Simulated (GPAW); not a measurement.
## 1T-HfSTe monolayer: work function by functional and basis

How far do functional and basis move the work function of 1T-HfSTe monolayer?

Main program and level: GPAW 26.7.0; GPAW, PAW setups; layer in a repeated cell with vacuum, relaxation of atoms and in-plane cell, in the first sound run; inputs show where later runs differ.

**1. The structure**

The cell holds 3 atoms: 1 Te, 1 Hf and 1 S. Its edges and angles: a = 3.805 Å, b = 3.805 Å, c = 21.479 Å, α = 90.0°, β = 90.0°, γ = 120.0°. Vacuum lies along c.

**2. Relaxing the atoms**

The atoms are relaxed first, since the surface dipole, and with it the work function, follows the positions of the outer layers.

run.py reads:

```python
import json
import numpy as np
from ase import Atoms
from ase.filters import FrechetCellFilter
from ase.optimize import BFGS
from gpaw import GPAW, PW

slab = Atoms(
    ['Te', 'Hf', 'S'],
    positions=[
        [1.90250, 1.09841, 9.00000],
        [0.00000, 0.00000, 11.00614],
        [-0.00000, 2.19682, 12.47924]],
    cell=[[3.805, 0.0, 0.0], [-1.9025, 3.29523, 0.0], [0.0, 0.0, 21.4792]],
    pbc=[True, True, True])

slab.calc = GPAW(mode=PW(600), xc='PBE', kpts={'size': (9, 9, 1), 'gamma': True},
                 occupations={'name': 'fermi-dirac', 'width': 0.05}, nbands='160%',
                 convergence={'density': 1e-05}, maxiter=200,
                 symmetry={'tolerance': 1e-3}, txt='slab.txt')
result = {}
# The in-plane cell is free; stress needs a cell that repeats along all three vectors
path = []
opt = BFGS(FrechetCellFilter(slab, mask=[1, 1, 0, 0, 0, 1]), maxstep=0.2)
opt.attach(lambda: path.append((slab.get_potential_energy(), slab.positions.tolist(), slab.get_forces().tolist())))
result['relaxed'] = bool(opt.run(fmax=0.02, steps=45))
result['path'] = path
result['cell'] = slab.cell.tolist()
print('in-plane lattice', slab.cell.cellpar().round(4)[[0, 1, 5]])
energy = slab.get_potential_energy()
fermi = slab.calc.get_fermi_level()
v = slab.calc.get_electrostatic_potential().mean((0, 1)) - fermi
n = slab.calc.get_pseudo_density().mean((0, 1))
L = slab.cell[2, 2]
z = np.arange(len(v)) * L / len(v)
low, high = slab.positions[:, 2].min(), slab.positions[:, 2].max()
below, above = np.interp([low - 6.8, high + 6.8], z, v)
slopes = [np.interp(x, z, np.gradient(v, z)) for x in (low - 6.8, high + 6.8)]
eps = np.array([[slab.calc.get_eigenvalues(k, s) for k in range(len(slab.calc.get_ibz_k_points()))]
                for s in range(slab.calc.get_number_of_spins())]) - fermi
top, bottom = eps[eps < 0].max(), eps[eps > 0].min()
dipole = slab.get_dipole_moment()[2]
print(f'energy {energy:.4f} eV, Fermi level {fermi:.4f} eV, dipole {dipole:.5f} e A')
print(f'potential 6.8 A off the faces, from the Fermi level: lower {below:.4f} eV, upper {above:.4f} eV')
print(f'slope of the potential there: lower {slopes[0]:.5f}, upper {slopes[1]:.5f} eV/A')
print(f'nearest levels on the mesh: {top:.4f} and {bottom:.4f} eV')
print('magnetic moment', round(slab.get_magnetic_moment(), 3))
result.update(energy=energy, fermi=fermi, dipole=dipole, below=below, above=above, slopes=slopes, edges=[top, bottom],
              z=z.tolist(), v=v.tolist(), n=n.tolist(), positions=slab.positions.tolist(),
              forces=slab.get_forces(apply_constraint=False).tolist(), moments=slab.get_magnetic_moments().tolist())
json.dump(result, open('result.json', 'w'))
```

On the command line:

```console
> OMP_NUM_THREADS=1 OPENBLAS_NUM_THREADS=1 python run.py
```

The log of the run:

```text
Step          Energy          fmax
BFGS:    0      -18.213233        1.484345
BFGS:    1      -18.271241        1.228533
BFGS:    2      -18.381699        0.331496
BFGS:    3      -18.386393        0.218188
BFGS:    4      -18.390059        0.173499
BFGS:    5      -18.396190        0.201155
BFGS:    6      -18.398544        0.214849
BFGS:    7      -18.400484        0.140809
BFGS:    8      -18.401215        0.055587
BFGS:    9      -18.401390        0.014643
in-plane lattice [  3.8006   3.8006 120.    ]
energy -18.3982 eV, Fermi level -1.3456 eV, dipole -0.01023 e A
potential 6.8 A off the faces, from the Fermi level: lower 4.6671 eV, upper 4.6981 eV
slope of the potential there: lower -0.00656, upper -0.00668 eV/A
nearest levels on the mesh: -0.3908 and 0.0525 eV
magnetic moment 0.0
```

Wall time 6.5 min (1 thread of Arm Neoverse V2, shared host); peak memory 0.41 GiB.

This step gave:

```
dipole along the normal                    : -0.01023 e·Å
levels nearest the Fermi level on the mesh : -0.3908, 0.05250 eV from the Fermi level
```

Table of electrostatic potential energy of an electron (without an applied field's), less the Fermi level, planar mean by z:

| z (Å) | electrostatic potential energy of an electron (without an applied field's), less the Fermi level, planar mean (eV) |
| --- | --- |
| 0 | 4.68 |
| 1 | 4.68 |
| 2 | 4.67 |
| 3 | 4.66 |
| 4 | 4.66 |
| 5 | 4.65 |
| 6 | 4.64 |
| 7 | 4.50 |
| 8 | 2.28 |
| 9 | -16.2 |
| 10 | -3.77 |
| 11 | -16.4 |
| 12 | -10.3 |
| 13 | 0.205 |
| 14 | 4.54 |
| 15 | 4.72 |
| 16 | 4.72 |
| 17 | 4.71 |
| 18 | 4.71 |
| 19 | 4.70 |
| 20 | 4.69 |
| 21 | 4.69 |

The pseudo valence density, planar mean by z:

| z (Å) | pseudo valence density, planar mean (e/Å³) |
| --- | --- |
| 5 | 2.1e-5 |
| 6 | 3.6e-4 |
| 7 | 0.00630 |
| 8 | 0.0979 |
| 9 | 0.132 |
| 10 | 0.287 |
| 11 | 0.848 |
| 12 | 0.408 |
| 13 | 0.199 |
| 14 | 0.0113 |
| 15 | 4.7e-4 |
| 16 | 2.1e-5 |

The relaxation lowered the energy of the cell by 0.189 eV (energies extrapolated to zero smearing; the optimiser's log prints free energies). The largest force left on a free atom is 0.015 eV/Å.

**3. The slab's potential**

With the geometry fixed, the planar mean of the potential gives the vacuum level on each side.

This step: GPAW, PAW setups; slab in vacuum (GPAW 26.7.0).

The cell differs from the one that the last finished run ended in (c 21.479 → 21.203 Å).

run.py, as its differences from that of step 2:

```diff
@@ -3,4 +3,2 @@
 from ase import Atoms
-from ase.filters import FrechetCellFilter
-from ase.optimize import BFGS
 from gpaw import GPAW, PW
@@ -10,21 +8,14 @@
     positions=[
-        [1.90250, 1.09841, 9.00000],
-        [0.00000, 0.00000, 11.00614],
-        [-0.00000, 2.19682, 12.47924]],
-    cell=[[3.805, 0.0, 0.0], [-1.9025, 3.29523, 0.0], [0.0, 0.0, 21.4792]],
-    pbc=[True, True, True])
+        [1.90029, 1.09713, 9.00000],
+        [-0.00000, -0.00000, 10.90395],
+        [-0.00000, 2.19427, 12.20298]],
+    cell=[[3.80058, 0.0, 0.0], [-1.90029, 3.2914, 0.0], [0.0, 0.0, 21.203]],
+    pbc=[True, True, False])
 
-slab.calc = GPAW(mode=PW(600), xc='PBE', kpts={'size': (9, 9, 1), 'gamma': True},
+slab.calc = GPAW(mode=PW(400), xc='PBE', kpts={'size': (9, 9, 1), 'gamma': True},
                  occupations={'name': 'fermi-dirac', 'width': 0.05}, nbands='160%',
                  convergence={'density': 1e-05}, maxiter=200,
+                 poissonsolver={'dipolelayer': 'xy'},
                  symmetry={'tolerance': 1e-3}, txt='slab.txt')
 result = {}
-# The in-plane cell is free; stress needs a cell that repeats along all three vectors
-path = []
-opt = BFGS(FrechetCellFilter(slab, mask=[1, 1, 0, 0, 0, 1]), maxstep=0.2)
-opt.attach(lambda: path.append((slab.get_potential_energy(), slab.positions.tolist(), slab.get_forces().tolist())))
-result['relaxed'] = bool(opt.run(fmax=0.02, steps=45))
-result['path'] = path
-result['cell'] = slab.cell.tolist()
-print('in-plane lattice', slab.cell.cellpar().round(4)[[0, 1, 5]])
 energy = slab.get_potential_energy()
```

The log of the run:

```text
energy -18.3742 eV, Fermi level -1.3026 eV, dipole -0.00788 e A
potential 6.8 A off the faces, from the Fermi level: lower 4.6295 eV, upper 4.7378 eV
slope of the potential there: lower 0.00005, upper -0.00006 eV/A
nearest levels on the mesh: -0.3912 and 0.0526 eV
magnetic moment 0.0
```

Elapsed: 25 s, on 1 thread; peak memory 0.21 GiB.

Numbers from this step:

| Quantity | Value |
| --- | --- |
| dipole along the normal | -0.007877 e·Å |
| levels nearest the Fermi level on the mesh | -0.3912, 0.05256 eV from the Fermi level |
| upper work function | 4.738 eV |
| lower work function | 4.630 eV |

The electrostatic potential energy of an electron (without an applied field's), less the Fermi level, planar mean by z:

| z (Å) | electrostatic potential energy of an electron (without an applied field's), less the Fermi level, planar mean (eV) |
| --- | --- |
| 0.0 | 4.68 |
| 0.5 | 4.63 |
| 1.0 | 4.63 |
| 1.5 | 4.63 |
| 2.0 | 4.63 |
| 2.5 | 4.63 |
| 3.0 | 4.63 |
| 3.5 | 4.63 |
| 4.0 | 4.63 |
| 4.5 | 4.63 |
| 5.0 | 4.63 |
| 5.5 | 4.63 |
| 6.0 | 4.62 |
| 6.5 | 4.58 |
| 7.0 | 4.43 |
| 7.5 | 3.80 |
| 8.0 | 1.30 |
| 8.5 | -7.22 |
| 9.0 | -17.2 |
| 9.5 | -8.48 |
| 10.0 | -3.82 |
| 10.5 | -10.7 |
| 11.0 | -16.1 |
| 11.5 | -9.22 |
| 12.0 | -12.3 |
| 12.5 | -7.68 |
| 13.0 | 1.64 |
| 13.5 | 4.09 |
| 14.0 | 4.60 |
| 14.5 | 4.71 |
| 15.0 | 4.73 |
| 15.5 | 4.74 |
| 16.0 | 4.74 |
| 16.5 | 4.74 |
| 17.0 | 4.74 |
| 17.5 | 4.74 |
| 18.0 | 4.74 |
| 18.5 | 4.74 |
| 19.0 | 4.74 |
| 19.5 | 4.74 |
| 20.0 | 4.74 |
| 20.5 | 4.74 |
| 21.0 | 4.71 |

The pseudo valence density, planar mean by z:

| z (Å) | pseudo valence density, planar mean (e/Å³) |
| --- | --- |
| 5.0 | 3.1e-5 |
| 5.5 | 1.3e-4 |
| 6.0 | 5.2e-4 |
| 6.5 | 0.00213 |
| 7.0 | 0.00927 |
| 7.5 | 0.0375 |
| 8.0 | 0.130 |
| 8.5 | 0.251 |
| 9.0 | 0.120 |
| 9.5 | 0.310 |
| 10.0 | 0.285 |
| 10.5 | 0.522 |
| 11.0 | 0.821 |
| 11.5 | 0.483 |
| 12.0 | 0.372 |
| 12.5 | 0.310 |
| 13.0 | 0.151 |
| 13.5 | 0.0373 |
| 14.0 | 0.00769 |
| 14.5 | 0.00150 |
| 15.0 | 3.2e-4 |
| 15.5 | 6.9e-5 |

The potential is flat to 5.5e-5 eV/Å where it is read, so the vacuum is wide enough.

**4. Self-consistent run: xc = "RPBE"**

The same geometry under RPBE, to see how far the functional moves the levels against the vacuum.

run.py, as its differences from that of step 3:

```diff
@@ -14,3 +14,3 @@
 
-slab.calc = GPAW(mode=PW(400), xc='PBE', kpts={'size': (9, 9, 1), 'gamma': True},
+slab.calc = GPAW(mode=PW(400), xc='RPBE', kpts={'size': (9, 9, 1), 'gamma': True},
                  occupations={'name': 'fermi-dirac', 'width': 0.05}, nbands='160%',
```

The log of the run:

```text
energy -17.4149 eV, Fermi level -1.1830 eV, dipole -0.00809 e A
potential 6.8 A off the faces, from the Fermi level: lower 4.5109 eV, upper 4.6222 eV
slope of the potential there: lower 0.00005, upper -0.00006 eV/A
nearest levels on the mesh: -0.4141 and 0.0583 eV
magnetic moment 0.0
```

Run time: 25 s. Hardware: 1 thread; peak memory 0.21 GiB.

Numbers from this step:

| Item | Value |
| --- | --- |
| dipole along the normal | -0.008088 e·Å |
| levels nearest the Fermi level on the mesh | -0.4141, 0.05825 eV from the Fermi level |
| upper work function | 4.622 eV |
| lower work function | 4.511 eV |

Table of electrostatic potential energy of an electron (without an applied field's), less the Fermi level, planar mean by z:

| z (Å) | electrostatic potential energy of an electron (without an applied field's), less the Fermi level, planar mean (eV) |
| --- | --- |
| 0.0 | 4.57 |
| 0.5 | 4.51 |
| 1.0 | 4.51 |
| 1.5 | 4.51 |
| 2.0 | 4.51 |
| 2.5 | 4.51 |
| 3.0 | 4.51 |
| 3.5 | 4.51 |
| 4.0 | 4.51 |
| 4.5 | 4.51 |
| 5.0 | 4.51 |
| 5.5 | 4.51 |
| 6.0 | 4.50 |
| 6.5 | 4.46 |
| 7.0 | 4.31 |
| 7.5 | 3.68 |
| 8.0 | 1.18 |
| 8.5 | -7.33 |
| 9.0 | -17.3 |
| 9.5 | -8.59 |
| 10.0 | -3.95 |
| 10.5 | -10.9 |
| 11.0 | -16.2 |
| 11.5 | -9.36 |
| 12.0 | -12.5 |
| 12.5 | -7.80 |
| 13.0 | 1.52 |
| 13.5 | 3.97 |
| 14.0 | 4.48 |
| 14.5 | 4.59 |
| 15.0 | 4.62 |
| 15.5 | 4.62 |
| 16.0 | 4.62 |
| 16.5 | 4.62 |
| 17.0 | 4.62 |
| 17.5 | 4.62 |
| 18.0 | 4.62 |
| 18.5 | 4.62 |
| 19.0 | 4.62 |
| 19.5 | 4.62 |
| 20.0 | 4.62 |
| 20.5 | 4.62 |
| 21.0 | 4.60 |

Pseudo valence density, planar mean against z:

z (Å), pseudo valence density, planar mean (e/Å³) and a bar from the least value:
```
     0.00      0.000 
     0.65      0.000 
     1.08      0.000 
     1.73      0.000 
     2.16      0.000 
     2.81      0.000 
     3.46      0.000 
     3.89      0.000 
     4.54      0.000 
     5.19      0.000 
     5.63      0.000 
     6.27      0.001 
     6.71      0.004 
     7.36      0.024 #
     8.01      0.132 #####
     8.44      0.259 #########
     9.09      0.119 ####
     9.74      0.304 ###########
    10.17      0.303 ###########
    10.82      0.826 ##############################
    11.25      0.638 #######################
    11.90      0.404 ###############
    12.55      0.311 ###########
    12.98      0.157 ######
    13.63      0.023 #
    14.28      0.003 
    14.71      0.001 
    15.36      0.000 
    15.79      0.000 
    16.44      0.000 
    17.09      0.000 
    17.52      0.000 
    18.17      0.000 
    18.82      0.000 
    19.26      0.000 
    19.90      0.000 
    20.34      0.000 
    20.99      0.000
```

Force by atom:

| atom | x (eV/Å) | y (eV/Å) | z (eV/Å) | size |
| --- | --- | --- | --- | --- |
| Te1 | 0.000 | 0.000 | -0.202 | 0.202 |
| Hf2 | 0.000 | 0.000 | -0.031 | 0.031 |
| S3 | 0.000 | 0.000 | 0.233 | 0.233 |

The upper face's work function is 4.622 eV, against 4.738 eV in the first plane-wave PBE run at this geometry.

**5. Self-consistent run: xc = "vdW-DF2"**

The same geometry under vdW-DF2, to see how far the functional moves the levels against the vacuum (the van der Waals functionals take revPBE setups).

run.py, as its differences from that of step 4:

```diff
@@ -14,3 +14,3 @@
 
-slab.calc = GPAW(mode=PW(400), xc='RPBE', kpts={'size': (9, 9, 1), 'gamma': True},
+slab.calc = GPAW(mode=PW(400), xc='vdW-DF2', kpts={'size': (9, 9, 1), 'gamma': True},
                  occupations={'name': 'fermi-dirac', 'width': 0.05}, nbands='160%',
```

The log of the run:

```text
energy -293.6446 eV, Fermi level -1.4841 eV, dipole -0.00603 e A
potential 6.8 A off the faces, from the Fermi level: lower 4.9345 eV, upper 5.0161 eV
slope of the potential there: lower 0.00004, upper -0.00005 eV/A
nearest levels on the mesh: -0.4475 and 0.0315 eV
magnetic moment 0.0
```

Wall time 34 s (1 thread); peak memory 0.37 GiB.

This step gave:

| Quantity | Value |
| --- | --- |
| dipole along the normal | -0.006029 e·Å |
| levels nearest the Fermi level on the mesh | -0.4475, 0.03151 eV from the Fermi level |
| upper work function | 5.016 eV |
| lower work function | 4.934 eV |

Electrostatic potential energy of an electron (without an applied field's), less the Fermi level, planar mean against z:

| z (Å) | electrostatic potential energy of an electron (without an applied field's), less the Fermi level, planar mean (eV) |
| --- | --- |
| 0.0 | 4.98 |
| 0.5 | 4.93 |
| 1.0 | 4.93 |
| 1.5 | 4.93 |
| 2.0 | 4.93 |
| 2.5 | 4.93 |
| 3.0 | 4.93 |
| 3.5 | 4.93 |
| 4.0 | 4.93 |
| 4.5 | 4.93 |
| 5.0 | 4.93 |
| 5.5 | 4.93 |
| 6.0 | 4.92 |
| 6.5 | 4.87 |
| 7.0 | 4.69 |
| 7.5 | 3.99 |
| 8.0 | 1.38 |
| 8.5 | -7.24 |
| 9.0 | -17.3 |
| 9.5 | -8.66 |
| 10.0 | -4.07 |
| 10.5 | -11.1 |
| 11.0 | -16.4 |
| 11.5 | -9.38 |
| 12.0 | -12.4 |
| 12.5 | -7.63 |
| 13.0 | 1.76 |
| 13.5 | 4.29 |
| 14.0 | 4.86 |
| 14.5 | 4.98 |
| 15.0 | 5.01 |
| 15.5 | 5.01 |
| 16.0 | 5.02 |
| 16.5 | 5.02 |
| 17.0 | 5.02 |
| 17.5 | 5.02 |
| 18.0 | 5.02 |
| 18.5 | 5.02 |
| 19.0 | 5.02 |
| 19.5 | 5.02 |
| 20.0 | 5.02 |
| 20.5 | 5.02 |
| 21.0 | 5.00 |

The upper face's work function is 5.016 eV, against 4.738 eV in the first plane-wave PBE run at this geometry.

**6. Self-consistent run: xc = "LDA"**

The same geometry under LDA, to see how far the functional moves the levels against the vacuum.

run.py, as its differences from that of step 5:

```diff
@@ -14,3 +14,3 @@
 
-slab.calc = GPAW(mode=PW(400), xc='vdW-DF2', kpts={'size': (9, 9, 1), 'gamma': True},
+slab.calc = GPAW(mode=PW(400), xc='LDA', kpts={'size': (9, 9, 1), 'gamma': True},
                  occupations={'name': 'fermi-dirac', 'width': 0.05}, nbands='160%',
```

The log of the run:

```text
energy -20.2299 eV, Fermi level -1.6178 eV, dipole -0.00623 e A
potential 6.8 A off the faces, from the Fermi level: lower 4.9417 eV, upper 5.0262 eV
slope of the potential there: lower 0.00005, upper -0.00006 eV/A
nearest levels on the mesh: -0.3419 and 0.0477 eV
magnetic moment 0.0
```

Wall time 23 s (1 thread); peak memory 0.2 GiB.

Numbers from this step:

```yaml
dipole_along_the_normal: -0.006233 e·Å
levels_nearest_the_fermi_level_on_the_mesh: -0.3419, 0.04774 eV from the Fermi level
upper_work_function: 5.026 eV
lower_work_function: 4.942 eV
```

The electrostatic potential energy of an electron (without an applied field's), less the Fermi level, planar mean by z:

| z (Å) | electrostatic potential energy of an electron (without an applied field's), less the Fermi level, planar mean (eV) |
| --- | --- |
| 0 | 4.98 |
| 1 | 4.94 |
| 2 | 4.94 |
| 3 | 4.94 |
| 4 | 4.94 |
| 5 | 4.94 |
| 6 | 4.93 |
| 7 | 4.75 |
| 8 | 1.63 |
| 9 | -16.9 |
| 10 | -3.42 |
| 11 | -15.7 |
| 12 | -12.0 |
| 13 | 1.91 |
| 14 | 4.89 |
| 15 | 5.02 |
| 16 | 5.03 |
| 17 | 5.03 |
| 18 | 5.03 |
| 19 | 5.03 |
| 20 | 5.03 |
| 21 | 5.01 |

The upper face's work function is 5.026 eV, against 4.738 eV in the first plane-wave PBE run at this geometry.

**7. OptPBE vdW: xc = "optPBE-vdW"**

The same geometry under optPBE-vdW, to see how far the functional moves the levels against the vacuum (the van der Waals functionals take revPBE setups).

run.py, as its differences from that of step 6:

```diff
@@ -14,3 +14,3 @@
 
-slab.calc = GPAW(mode=PW(400), xc='LDA', kpts={'size': (9, 9, 1), 'gamma': True},
+slab.calc = GPAW(mode=PW(400), xc='optPBE-vdW', kpts={'size': (9, 9, 1), 'gamma': True},
                  occupations={'name': 'fermi-dirac', 'width': 0.05}, nbands='160%',
```

The log of the run:

```text
energy -56.0304 eV, Fermi level -1.4314 eV, dipole -0.00680 e A
potential 6.8 A off the faces, from the Fermi level: lower 4.8174 eV, upper 4.9101 eV
slope of the potential there: lower 0.00005, upper -0.00005 eV/A
nearest levels on the mesh: -0.4243 and 0.0616 eV
magnetic moment 0.0
```

Elapsed: 35 s, on 1 thread; peak memory 0.37 GiB.

This step gave:

- dipole along the normal: -0.006801 e·Å
- levels nearest the Fermi level on the mesh: -0.4243, 0.06161 eV from the Fermi level
- upper work function: 4.910 eV
- lower work function: 4.817 eV

Electrostatic potential energy of an electron (without an applied field's), less the Fermi level, planar mean against z:

| z (Å) | electrostatic potential energy of an electron (without an applied field's), less the Fermi level, planar mean (eV) |
| --- | --- |
| 0 | 4.86 |
| 1 | 4.82 |
| 2 | 4.82 |
| 3 | 4.82 |
| 4 | 4.82 |
| 5 | 4.82 |
| 6 | 4.80 |
| 7 | 4.59 |
| 8 | 1.37 |
| 9 | -17.2 |
| 10 | -3.87 |
| 11 | -16.1 |
| 12 | -12.3 |
| 13 | 1.71 |
| 14 | 4.75 |
| 15 | 4.90 |
| 16 | 4.91 |
| 17 | 4.91 |
| 18 | 4.91 |
| 19 | 4.91 |
| 20 | 4.91 |
| 21 | 4.89 |

The upper face's work function is 4.910 eV, against 4.738 eV in the first plane-wave PBE run at this geometry.

**8. Self-consistent run: xc = "revPBE"**

The same geometry under revPBE, to see how far the functional moves the levels against the vacuum.

run.py, as its differences from that of step 7:

```diff
@@ -14,3 +14,3 @@
 
-slab.calc = GPAW(mode=PW(400), xc='optPBE-vdW', kpts={'size': (9, 9, 1), 'gamma': True},
+slab.calc = GPAW(mode=PW(400), xc='revPBE', kpts={'size': (9, 9, 1), 'gamma': True},
                  occupations={'name': 'fermi-dirac', 'width': 0.05}, nbands='160%',
```

The log of the run:

```text
energy -17.5413 eV, Fermi level -1.1979 eV, dipole -0.00795 e A
potential 6.8 A off the faces, from the Fermi level: lower 4.5192 eV, upper 4.6285 eV
slope of the potential there: lower 0.00005, upper -0.00006 eV/A
nearest levels on the mesh: -0.4082 and 0.0564 eV
magnetic moment 0.0
```

Wall time 25 s (1 thread); peak memory 0.21 GiB.

Numbers from this step:

```
dipole along the normal                    : -0.007947 e·Å
levels nearest the Fermi level on the mesh : -0.4082, 0.05638 eV from the Fermi level
upper work function                        : 4.628 eV
lower work function                        : 4.519 eV
```

The upper face's work function is 4.628 eV, against 4.738 eV in the first plane-wave PBE run at this geometry.

(Continued in part 2 of 2.)

[Logs are printed without paths, hosts, clocks, repeated set-up lines and the standing remarks that a program may print on its own settings, such as how far it seeks lower states.]

[Hosts, paths, dates, database ids (printed as entryN), source tags and the programs' standing remarks are cut or masked in the printed files.]
